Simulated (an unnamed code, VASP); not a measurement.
# Cross-check of KCeS2 between VASP and the unnamed code, part 2 of 3

Wanted: the spread between two codes on one cell, functional and k mesh. The cell is a member of a volume series, scaled by 0.96 from a relaxed one, so a pressure remains.

VASP 6.6.1 and the unnamed code.

So far. Step 2 (VASP: single point, PBEsol, DFT+U, volume scaled by …): Experiment finds antiferromagnetic order in this phase (below 0.38 K, arxiv:2005.06300), so this ferromagnetic run describes another state.

In doubt: a part-filled 4f shell, where there is one, can sit in one of many states, so energies may not be the lowest and differences between runs may mislead; derivatives with an open 4f shell can jump between states, which bears on forces and vibrations.

## 3. The unnamed code: single point, PBEsol, DFT+U, volume scaled by 0.96

Level of this step: the unnamed code beside VASP: Kohn-Sham DFT, plane waves, PBEsol, DFT+U (unnamed code).

The unnamed code runs on its default PAW (the set named soft_2) files.

The same cell, functional, mesh and smearing now go to the unnamed code, which takes its cutoff from its data sets.

Input file input.yaml:

```yaml
crystal:
  lattice:
    - [2.0758549192, 1.1984953965, 7.1592060933]
    - [-2.0758549192, 1.1984953965, 7.1592060933]
    - [0.0, -2.3969907928, 7.1592060933]
  atoms:
    - { symbol: K, position: [0.5, 0.5, 0.5] }
    - { symbol: Ce, position: [0.0, 0.0, 0.0], spin: 0.992 }
    - { symbol: S, position: [0.2629701593, 0.2629701593, 0.2629701593], spin: -0.01 }
    - { symbol: S, position: [0.7370298407, 0.7370298407, 0.7370298407], spin: -0.01 }
hamiltonian:
  xc: pbesol
  pseudopotentials: { kind: paw }
  hubbard: { sites: [{ species: Ce, l: f, u_eff: 6.0 }] }
magnetization:
  spin_polarized: true
kpoints:
  mp_grid: { grid: [6, 6, 6] }
scf:
  occupations: { method: gaussian, width: 0.05 }
  n_extra_bands: 7
output:
  forces: true
  stress: true
  eigenvalues: true
  write_density: true
  write_potential: true
  elf: true
  volumetric_format: npy
```

Run with:

```console
$ dft run input.yaml --threads 2 --pin off --max-ram 4608MiB --backend cpu --events-out ev --progress --plain --runs-dir out
```

Numbers of over 12 decimals in the logs are rounded to 6 here.

Log:

```text
basis.fft_grid_basis auto: the FFT boxes are laid along the combinations [[1, -1, 0], [0, 1, 0], [0, -1, 1]] of the cell's own vectors, 4.152, 7.550 and 4.152 Å long. The dense box has 30×54×30 points. Along the cell's own vectors, as sized, it would have 54×54×54, 3.24 times as many. Of the 12 symmetry operations that the crystal satisfies within crystal.symmetry.tolerance (time reversal apart; of a slab, those that [...]
K: projections on atomic orbitals take those of the free atom [Ne] 3s2 3p6 4s1, of charge +0.00 (hamiltonian.pseudopotentials.projection_atoms); the dataset's partial waves leave at most 2.3e-7 of an orbital's norm unspanned inside its sphere
Ce: projections on atomic orbitals take those of the free atom [Kr 4d10] 4f1 5s2 5p6 5d1 6s2, of charge +0.00 (hamiltonian.pseudopotentials.projection_atoms); the dataset's partial waves leave at most 1.4e-5 of an orbital's norm unspanned inside its sphere
S: projections on atomic orbitals take those of the free atom [Ne] 3s2 3p4, of charge +0.00 (hamiltonian.pseudopotentials.projection_atoms); the dataset's partial waves leave at most 1.6e-7 of an orbital's norm unspanned inside its sphere
scf.n_extra_bands = 7 over 17 filled bands (N_el = 33.0): the run solves 24 bands
Engine: dft, aarch64-unknown-linux-gnu
Pseudopotentials: kind: paw
Pseudopotential: K, paw, valence charge 9, recommended cutoff 420 eV (normal), K.paw
Pseudopotential: Ce, paw, valence charge 12, recommended cutoff 420 eV (normal), Ce.paw
Pseudopotential: S, paw, valence charge 6, recommended cutoff 420 eV (normal), S.paw
Functional definition: PBEsol
  exchange = pbesol_x
  correlation = pbesol_c
Crystal: 4 atoms, lattice volume = 106.868 Å³
Basis set: ecut = 420 eV, 2051 PW (Γ), FFT grids on a1−a2, a2, −a2+a3, exchange–correlation on 60×108×60 points (8 copies of the dense FFT grid, shifted against one another)
Bands: 32, of which v1, the nominal top of the filled ones, is band 17 counted from 1 (16 counted from 0)
Symmetry: 12 space group operations
Space group: R-3m (ITA 166), of the structure as read, at distance tolerance 4.7e-5 Å
Magnetic group: BNS 166.97 (UNI 1327), of the structure as read, at distance tolerance 4.7e-5 Å
k-points: 32 of 216
Non-local potential: K, projectors of the file, l = 0: 3, l = 1: 2, l = 2: 2
Non-local potential: Ce, projectors of the file, l = 0: 3, l = 1: 2, l = 2: 2, l = 3: 3
Non-local potential: S, projectors of the file, l = 0: 2, l = 1: 2, l = 2: 2
PAW form: soft (Blöchl's): semilocal exchange-correlation on the pseudo side does not see the compensation charge
PAW frozen core: K, regenerated for the run's functional, and the local potential with it (the file was generated under x = pbe(κ = 0.804, μ = 0.219515), c = pbe(β = 0.066725))
PAW frozen core: Ce, regenerated for the run's functional, and the local potential with it (the file was generated under x = pbe(κ = 0.804, μ = 0.219515), c = pbe(β = 0.066725))
PAW frozen core: S, regenerated for the run's functional, and the local potential with it (the file was generated under x = pbe(κ = 0.804, μ = 0.219515), c = pbe(β = 0.066725))
PAW one-centre angular grid: K, 110 points (default); XC on 64 Gauss nodes
PAW one-centre angular grid: Ce, 590 points (default); XC on 64 Gauss nodes
PAW one-centre angular grid: S, 110 points (default); XC on 64 Gauss nodes
Initial density: superposition of atomic densities (chi_scale 0.1, normalization cell, long waves kept (reshape's long-wave potential 0.05 eV rms))
Starting moments: Σ|m| = 0.02 μB on 2 of 4 sites
Initial wavefunctions: pseudopotential atomic-orbital guess
Functional: x = pbesol(κ = 0.804, μ = 0.123457), c = pbesol(β = 0.046)
SCF iter   1: F=—  HF=-9778.025792 eV  |F-HF|=—  |Δ(HF+E_count)|=         —  Δρ=5.97e-2 (↑2.25e-2 ↓5.97e-2)  dr2=2.72e0  dr2_m=5.21e-1  M=1.000 μB ∫|m|=1.024 μB  β_m=0.30  ethr=3.10e-3  ⟨swp⟩=6.1  Hψ=10398  notcnv=0  defer=36
preconditioner: auto → Resta (q_TF=auto, 2.243 Å⁻¹)  ε∞=2.9  [insulator: Δε(μ)=1.626 eV  Ē_g=14.013 eV  σ=0.050 eV  W_gap=0.95  n_scr=22 (ndim 8)  ℏωp=19.3 eV  f_vac=0.001  D(μ)=0.06/eV (n_scr^D=0)  ε∞_Penn≈2.9]
spin=Collinear: Resta preconditioning applied to the charge; magnetization (m = ρ↑ − ρ↓) channel mixes plain (no charge-response kernel on spin).
SCF iter   2: F=—  HF=-9777.335728 eV  |F-HF|=—  |Δ(HF+E_count)|=   6.90e-1  Δρ=4.20e-2 (↑1.52e-2 ↓4.20e-2)  dr2=1.13e0  dr2_m=2.82e-1  M=1.000 μB ∫|m|=1.024 μB  β_m=0.59  ethr=3.10e-3  ⟨swp⟩=3.4  Hψ=4350  notcnv=0
preconditioner: auto → Kerker (q_TF=auto, 2.243 Å⁻¹)  [metal: Δε(μ)=0.008 eV  Ē_g=12.855 eV  σ=0.050 eV  W_gap=0.09  n_scr=22 (ndim 8)  ℏωp=19.3 eV  f_vac=0.001  D(μ)=3.94/eV (n_scr^D=28)]
spin=Collinear: Kerker preconditioning applied to the charge; magnetization (m = ρ↑ − ρ↓) channel mixes plain (no charge-response kernel on spin).
SCF iter   3: F=—  HF=-9777.000786 eV  |F-HF|=—  |Δ(HF+E_count)|=   3.35e-1  Δρ=4.76e-3 (↑3.77e-3 ↓4.76e-3)  dr2=4.00e-2  dr2_m=3.83e-3  M=1.000 μB ∫|m|=1.022 μB  β_m=0.74  ethr=3.10e-3  ⟨swp⟩=4.0  Hψ=5326  notcnv=0
SCF iter   4: F=—  HF=-9777.028438 eV  |F-HF|=—  |Δ(HF+E_count)|=   2.77e-2  Δρ=1.42e-3 (↑1.42e-3 ↓9.09e-4)  dr2=1.02e-2  dr2_m=2.18e-4  M=1.000 μB ∫|m|=1.034 μB  β_m=0.87  ethr=1.21e-4  ⟨swp⟩=2.6  Hψ=4554  notcnv=0
SCF iter   5: F=—  HF=-9777.031636 eV  |F-HF|=—  |Δ(HF+E_count)|=   3.20e-3  Δρ=3.73e-4 (↑3.73e-4 ↓3.67e-4)  dr2=1.14e-3  dr2_m=3.15e-6  M=1.000 μB ∫|m|=1.041 μB  β_m=0.94  ethr=3.09e-5  ⟨swp⟩=2.4  Hψ=4021  notcnv=0
SCF iter   6: F=—  HF=-9777.032485 eV  |F-HF|=—  |Δ(HF+E_count)|=   8.49e-4  Δρ=1.35e-4 (↑1.35e-4 ↓1.12e-4)  dr2=2.64e-4  dr2_m=7.89e-7  M=1.000 μB ∫|m|=1.045 μB  β_m=0.97  ethr=3.46e-6  ⟨swp⟩=2.1  Hψ=3068  notcnv=0
SCF iter   7: F=—  HF=-9777.032534 eV  |F-HF|=—  |Δ(HF+E_count)|=   4.90e-5  Δρ=5.39e-5 (↑5.39e-5 ↓5.22e-5)  dr2=5.77e-5  dr2_m=2.19e-8  M=1.000 μB ∫|m|=1.046 μB  β_m=0.98  ethr=8.01e-7  ⟨swp⟩=2.2  Hψ=2724  notcnv=0
Bands: 24, of which v1, the nominal top of the filled ones, is band 17 counted from 1 (16 counted from 0)
Initial density: handed on by an earlier stage of this run
Starting moments: Σ|m| = 0.02 μB on 2 of 4 sites; this step starts from the density that it was given
SCF iter   1: F=—  HF=-9777.075050 eV  |F-HF|=—  |Δ(HF+E_count)|=         —  Δρ=1.30e-2 (↑1.30e-2 ↓2.37e-4)  dr2=3.83e-2  dr2_m=4.27e-2  M=1.000 μB ∫|m|=1.092 μB  ethr=3.03e-6  ⟨swp⟩=8.7  Hψ=10074  notcnv=0
iteration 1: the SCF starts in the orbital order of the open f shells that the search before it chose, by its bands or by converging an SCF in each of two, with that order's moments; no other order was found more than 0.2 meV higher (one found slightly lower counts as degenerate)
preconditioner: auto → Resta (q_TF=auto, 2.243 Å⁻¹)  ε∞=3.9  [insulator: Δε(μ)=1.259 eV  Ē_g=11.353 eV  σ=0.050 eV  W_gap=1.00  n_scr=22 (ndim 8)  ℏωp=19.3 eV  f_vac=0.018  D(μ)=0.00/eV (n_scr^D=0)  ε∞_Penn≈3.9]
spin=Collinear: Resta preconditioning applied to the charge; magnetization (m = ρ↑ − ρ↓) channel mixes plain (no charge-response kernel on spin).
SCF iter   2: F=—  HF=-9777.082522 eV  |F-HF|=—  |Δ(HF+E_count)|=   7.47e-3  Δρ=9.90e-4 (↑8.51e-4 ↓9.90e-4)  dr2=4.38e-3  dr2_m=2.26e-4  M=1.000 μB ∫|m|=1.088 μB  β_m=0.30  ethr=3.03e-6  ⟨swp⟩=4.5  Hψ=5281  notcnv=0
SCF iter   3: F=—  HF=-9777.081727 eV  |F-HF|=—  |Δ(HF+E_count)|=   7.94e-4  Δρ=6.69e-4 (↑4.82e-4 ↓6.69e-4)  dr2=1.17e-3  dr2_m=1.22e-4  M=1.000 μB ∫|m|=1.088 μB  β_m=0.47  ethr=3.03e-6  ⟨swp⟩=2.3  Hψ=2557  notcnv=0  defer=21
SCF iter   4: F=—  HF=-9777.081540 eV  |F-HF|=—  |Δ(HF+E_count)|=   1.87e-4  Δρ=2.39e-4 (↑1.01e-4 ↓2.39e-4)  dr2=2.98e-5  dr2_m=1.78e-5  M=1.000 μB ∫|m|=1.088 μB  β_m=0.72  ethr=3.03e-6  ⟨swp⟩=2.0  Hψ=2372  notcnv=0  defer=21
SCF iter   5: F=—  HF=-9777.081561 eV  |F-HF|=—  |Δ(HF+E_count)|=   2.04e-5  Δρ=1.84e-5 (↑1.84e-5 ↓1.63e-5)  dr2=3.97e-7  dr2_m=1.77e-7  M=1.000 μB ∫|m|=1.088 μB  β_m=0.85  ethr=9.04e-8  ⟨swp⟩=2.1  Hψ=2577  notcnv=0  defer=21
SCF iter   6: F=—  HF=-9777.081561 eV  |F-HF|=—  |Δ(HF+E_count)|=   9.29e-7  Δρ=7.93e-6 (↑7.93e-6 ↓3.90e-6)  dr2=4.56e-8  dr2_m=2.05e-8  M=1.000 μB ∫|m|=1.087 μB  β_m=0.92  ethr=3.03e-10  ⟨swp⟩=13.1  Hψ=12202  notcnv=0
SCF iter   7: F=—  HF=-9777.081562 eV  |F-HF|=—  |Δ(HF+E_count)|=   6.32e-7  Δρ=5.30e-6 (↑5.30e-6 ↓1.97e-6)  dr2=1.12e-8  dr2_m=1.03e-8  M=1.000 μB ∫|m|=1.087 μB  β_m=0.96  ethr=1.38e-10  ⟨swp⟩=9.6  Hψ=10388  notcnv=0
SCF iter   8: F=-9777.081563 eV  HF=-9777.081563 eV  |F-HF|=1.14e-8  |Δ(HF+E_count)|=   6.77e-7  Δρ=2.65e-6 (↑2.65e-6 ↓1.81e-6)  dr2=1.97e-8  dr2_m=1.44e-9  M=1.000 μB ∫|m|=1.087 μB  ethr=3.39e-11  ⟨swp⟩=10.8  Hψ=11203  notcnv=0
SCF 1 converged in 8 iterations: F = -9777.081563 eV  dr2 = 1.97e-8
  greatest PAW one-centre occupation: 0.987 electrons in one spin orbital (limit 2), on the K atom at site 0 (counted from 0), in its partial waves of l = 0
SCF converged after 15 iterations (7 of them in the search for the orbital order of the open f shells)
Magnetization: 1.0000 μB (17.0000 up, 16.0000 down)
Absolute magnetization: 1.0682 μB (∫|ρ↑−ρ↓|, with the PAW one-centre terms)
Spin contamination: 0.0010 ħ² per cell (⟨S²⟩ above its minimum at these occupations)
Per-site moments (μB) at R_I (Å): [(-0.000621092, 1.305986), (0.970499, 1.168867), (-0.011696, 1.168867), (-0.011696, 1.168867)]
Free energy (F): -9777.081563 eV
Harris-Foulkes:  -9777.081563 eV  (|F-HF|=1.14e-8)
Internal energy: -9777.081563 eV  (E = F + TS)
E sigma→0 (E₀):  -9777.081563 eV
Fermi energy:    7.155870 eV
--- Per-component energies (eV) ---
  E_band       = -146.196351
  E_kinetic    = 838.925224
  E_local      = -1308.358201  (includes V_loc(G=0)·N_el)
  E_nonlocal   = 34.460312
  E_hartree    = 442.344427
  E_xc         = -548.447559
  E_vxc        = -586.805891  (∫ρ·V_xc dr)
  E_hubbard    = 0.348224  (on-site DFT+U / exact-exchange correction)
  E_vhub       = -2.638607  (the Hubbard potential's part of the band-sum identity)
  E_paw        = -7320.891563  (= ΣΔE_a)
  E_vpaw       = -6.469273  (= ΣTr[D̂ρ^β])
  E_aug_tail   = 0.000000  (compensation charges beyond the density's cutoff)
  E_ewald      = -1915.920506
  E_core_change = 0.458079  (= ΣΔE_core)
  E_smearing   = -0.000000  (= −TS)
  E_closure    = 0.000000  (closes the sum)
  Σ components = -9777.081563   (vs F -9777.081563, Δ=0.00e0)
--- Forces (eV/Å), atoms counted from 1 ---
  atom   1  K      0.00000000     0.00000000    -0.00000000
  atom   2  Ce     0.00000000     0.00000000    -0.00000000
  atom   3  S      0.00000000    -0.00000000    -0.17836943
  atom   4  S      0.00000000     0.00000000     0.17836943
  max |Σ_I F_I| component: 1.64e-31 eV/Å
--- Stress (GPa, compression-positive) ---
        2.246687       0.000000       0.000000
        0.000000       2.246687      -0.000000
        0.000000      -0.000000       1.922959
  P = ⅓ Tr σ = 2.1388 GPa (21.388 kbar)
--- Band table (eV; the first three rows and the last of 64) ---
  k-point 0 ↑: bands = [... 13 lower, 4.7949, 5.8456, 6.0531, 6.0531, 9.4779, 9.4779, 10.0034, 10.1888, ... 3 higher]
  k-point 1 ↑: bands = [... 13 lower, 4.8540, 5.2488, 5.8339, 5.8927, 9.3013, 9.9349, 10.1976, 10.7407, ... 3 higher]
  k-point 2 ↑: bands = [... 13 lower, 4.7936, 4.9779, 5.6291, 5.6301, 8.9472, 10.5220, 10.6812, 10.7410, ... 3 higher]
  k-point 31 ↓: bands = [... 13 lower, 4.9762, 5.9263, 5.9263, 9.7584, 9.7584, 10.1415, 10.9838, 11.6420, ... 3 higher]
Occupation matrices written to <dir>
```

Elapsed: 18 s, on 2 threads of Arm Neoverse V2, shared host; peak memory 0.51 GiB; 34 s of CPU time.

The run ends at a pressure of 2.14 GPa, with forces up to 0.18 eV/Å.

## 4. Differences

Known differences besides the potentials themselves: U acts on the PAW sphere in VASP and on atomic orbitals in the unnamed code, so only states and trends compare; the cutoff is 420 eV in the unnamed code and 400 eV in VASP; the unnamed code makes its cores anew for this functional, VASP keeps those of its PBE data sets; site moments are counted in spheres of each program's own size. Total energies have different zeros and are not compared.

The two programs side by side:

```csv
quantity,unnamed code,VASP,difference
pressure (GPa),2.14,2.42,-0.28
gap on the k mesh (eV),2.173,2.192,-0.019
total moment (μB),1.00,1.00,0.00
moment on Ce2 (μB),0.97,0.99,-0.02
```

Forces (eV/Å; atoms numbered as in POSCAR):

```csv
atom,"unnamed code x, y, z","VASP x, y, z"
K1,"0.000, 0.000, 0.000","0.000, 0.000, 0.000"
Ce2,"0.000, 0.000, 0.000","0.000, 0.000, 0.000"
S3,"0.000, 0.000, -0.178","0.000, 0.000, -0.233"
S4,"0.000, 0.000, 0.178","0.000, 0.000, 0.233"
```

The forces differ by 22 meV/Å r.m.s., which is 23.4 % of the r.m.s. force of 0.10 eV/Å (both taken over all components). A gap on the mesh is an upper bound, since the band edges may lie between its points.

## 5. The unnamed code: single point, PBEsol, DFT+U, volume scaled by 0.98

With cell and atoms fixed, the geometry can't cause a difference; cores, projectors, grids and the points listed under the comparison can. The cell compared in this pair holds 109.09 Å³, against 106.87 Å³ for the pair before.

The cell is a member of a volume series, scaled by 0.98 from a relaxed one, so a pressure remains.

input.yaml: that of step 3 with these lines changed.

```diff
@@ -2,5 +2,5 @@
   lattice:
-    - [2.0758549192, 1.1984953965, 7.1592060933]
-    - [-2.0758549192, 1.1984953965, 7.1592060933]
-    - [0.0, -2.3969907928, 7.1592060933]
+    - [2.0901716124, 1.2067611431, 7.2085814887]
+    - [-2.0901716124, 1.2067611431, 7.2085814887]
+    - [0.0, -2.4135222862, 7.2085814887]
   atoms:
```

Log:

```text
[...]
Crystal: 4 atoms, lattice volume = 109.095 Å³
Basis set: ecut = 420 eV, 2125 PW (Γ), FFT grids on a1−a2, a2, −a2+a3, exchange–correlation on 60×108×60 points (8 copies of the dense FFT grid, shifted against one another)
Bands: 32, of which v1, the nominal top of the filled ones, is band 17 counted from 1 (16 counted from 0)
[...]
k-point 1 ↑: bands = [... 13 lower, 4.5586, 5.0513, 5.6265, 5.6884, 9.0745, 9.6926, 9.9476, 10.4483, ... 3 higher]
  k-point 2 ↑: bands = [... 13 lower, 4.5494, 4.7157, 5.4216, 5.4264, 8.7261, 10.2549, 10.4119, 10.4695, ... 3 higher]
  k-point 31 ↓: bands = [... 13 lower, 4.7958, 5.7197, 5.7197, 9.5265, 9.5265, 9.8775, 10.7618, 11.3481, ... 3 higher]
Occupation matrices written to <dir>
[key lines of the parts left out:]
SCF converged after 15 iterations (7 of them in the search for the orbital order of the open f shells)
Magnetization: 1.0000 μB (17.0000 up, 16.0000 down)
Free energy (F): -9777.102601 eV
Fermi energy:    6.953422 eV
P = ⅓ Tr σ = 0.9107 GPa (9.107 kbar)
```

It took 19 s on 2 threads; peak memory 0.51 GiB; 35 s of CPU time.

The run ends at a pressure of 0.91 GPa, with forces up to 0.063 eV/Å.

## 6. VASP: single point, PBEsol, DFT+U, volume scaled by 0.98

The same cell, functional, mesh and smearing now go to VASP, with its own data sets and cutoff.

Input file INCAR:

```
SYSTEM = KCeS2
PREC = Accurate
ENCUT = 400
EDIFF = 1E-06
NELM = 150
ISMEAR = 0
SIGMA = 0.05
LREAL = .FALSE.
ALGO = Normal
GGA = PS
NBANDS = 24
ISPIN = 2
MAGMOM = -0 0.992 -0.01 -0.01
LDAU = .TRUE.
LDAUTYPE = 2
LDAUL = -1 3 -1
LDAUU = 0 6 0
LDAUJ = 0 0 0
LDAUPRINT = 1
LASPH = .TRUE.
LMAXMIX = 6
AMIX = 0.2
BMIX = 1E-04
AMIX_MAG = 0.8
BMIX_MAG = 1E-04
LORBIT = 11
LWAVE = .FALSE.
LCHARG = .FALSE.
KPAR = 4
ISIF = 2
```

Input file POSCAR:

```
KCeS2
1.0
    2.0901716124      1.2067611431      7.2085814887
   -2.0901716124      1.2067611431      7.2085814887
    0.0000000000     -2.4135222862      7.2085814887
K Ce S
1 1 2
Direct
    0.5000000000      0.5000000000      0.5000000000
    0.0000000000      0.0000000000      0.0000000000
    0.2629701593      0.2629701593      0.2629701593
    0.7370298407      0.7370298407      0.7370298407
```

Input file KPOINTS:

```
Automatic mesh
0
Gamma
6 6 6
0 0 0
```

Potentials, in the order of the species: K_sv, Ce and S (PBE family, release 64).

Run with:

```console
$ mpirun -np 4 vasp_std
```

Log:

```text
[banner, memory and clock lines left out]
running    4 mpi-ranks, on    1 nodes
[...]
[... a notice as in an earlier step ...]

 LDA part: xc-table for (Slater+PW92), standard interpolation
 POSCAR, INCAR and KPOINTS ok, starting setup
[...]
entering main loop
       N       E                     dE             d eps       ncg     rms          rms(c)
DAV:   1     0.295682836680E+03    0.29568E+03   -0.11288E+04  3072   0.111E+03
DAV:   2     0.180873706253E+02   -0.27760E+03   -0.25542E+03  3944   0.274E+02
DAV:   3    -0.206883582879E+02   -0.38776E+02   -0.38202E+02  4096   0.120E+02
DAV:   4    -0.229988010066E+02   -0.23104E+01   -0.22908E+01  5136   0.247E+01
[...]
DAV:  23    -0.228711063609E+02   -0.99411E-05   -0.33242E-05  4840   0.428E-02    0.539E-03
DAV:  24    -0.228711105935E+02   -0.42326E-05   -0.25017E-05  4568   0.369E-02    0.299E-03
DAV:  25    -0.228711115522E+02   -0.95870E-06   -0.42688E-06  3536   0.130E-02
   1 F= -.22871112E+02 E0= -.22871112E+02  d E =-.539007E-19  mag=     1.0000
```

OUTCAR, selected parts (step 6):

```text
  Total        0.8303154      0.8303154      0.6929065     -0.0000000      0.0000000      0.0000000
  in kB       12.1940886     12.1940886     10.1760892     -0.0000000      0.0000000      0.0000000
  external PRESSURE =      11.5214221 kB  Pullay stress =       0.0000000 kB

 POSITION                                       TOTAL-FORCE (eV/Angst)
 -----------------------------------------------------------------------------------
      0.00000      0.00000     10.81287        -0.000000      0.000000     -0.000000
      0.00000      0.00000      0.00000         0.000000      0.000000      0.000000
      0.00000      0.00000      5.68693         0.000000      0.000000     -0.112200
      0.00000      0.00000     15.93882         0.000000      0.000000      0.112200
 -----------------------------------------------------------------------------------
    total drift:                                0.000000      0.000000     -0.000000

  FREE ENERGIE OF THE ION-ELECTRON SYSTEM (eV)
  ---------------------------------------------------
  free  energy   TOTEN  =       -22.8711115522 eV

  energy  without entropy=      -22.8711115522  energy(sigma->0) =      -22.87111155

 magnetization (x)
# of ion       s       p       d       f       tot
--------------------------------------------------
    1       -0.000  -0.000  -0.000   0.000  -0.000
    2       -0.002  -0.005   0.010   0.989   0.992
    3       -0.001  -0.009   0.000   0.000  -0.010
    4       -0.001  -0.009   0.000   0.000  -0.010
--------------------------------------------------
tot         -0.004  -0.023   0.010   0.989   0.972

[... 1 part as in an earlier step ...]

[... 2 further parts left out ...]
[key lines of the parts left out:]
E-fermi :   2.7484
```

The run ends at a pressure of 1.15 GPa, with forces up to 0.11 eV/Å.

## 7. Differences

Both answers:

```csv
quantity,unnamed code,VASP,difference
pressure (GPa),0.91,1.15,-0.24
gap on the k mesh (eV),2.196,2.217,-0.021
total moment (μB),1.00,1.00,0.00
moment on Ce2 (μB),0.97,0.99,-0.02
```

Forces (eV/Å; atoms numbered as in POSCAR):

```csv
atom,"unnamed code x, y, z","VASP x, y, z"
K1,"0.000, 0.000, 0.000","0.000, 0.000, 0.000"
Ce2,"0.000, 0.000, 0.000","0.000, 0.000, 0.000"
S3,"0.000, 0.000, -0.063","0.000, 0.000, -0.112"
S4,"0.000, 0.000, 0.063","0.000, 0.000, 0.112"
```

The forces differ by 20 meV/Å r.m.s., which is 44.2 % of the r.m.s. force of 0.05 eV/Å (both taken over all components). A gap on the mesh is an upper bound, since the band edges may lie between its points.

[end of part 2 of 3]

[Lines on the potential files, build, host, timing and source positions are cut from VASP's logs without a mark.]

[Logs are printed without paths, hosts, clocks, repeated set-up lines and the standing remarks that a program may print on its own settings, such as how far it seeks lower states.]

[Hosts, paths, dates, database ids (printed as entryN), source tags and the programs' standing remarks are cut or masked in the printed files.]
